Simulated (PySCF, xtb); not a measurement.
Si(F)2(Br)(Me) (CH3BrF2Si), SMILES F[Si](C)(F)Br.

Harmonic wavenumbers (cm⁻¹) from GFN2-xTB (xtb 6.7.1) at its own minimum, in rising order: 73, 131, 146, 193, 206, 251, 445, 752, 818, 838, 896, 907, 1387, 1457, 1460, 3035, 3036, 3043.

Problem. What does PySCF with PBE-D3(BJ)/def2-SVP give at its own minimum? (Estimate from the structure and the level; the computed values follow.)

Solution. 134, 158, 178, 229, 240, 311, 435, 700, 761, 779, 881, 944, 1229, 1371, 1376, 2988, 3093, 3099. Paired by order, the mean absolute difference is 54 cm⁻¹ and the zero-point energies are 27.3 and 27.0 kcal/mol.
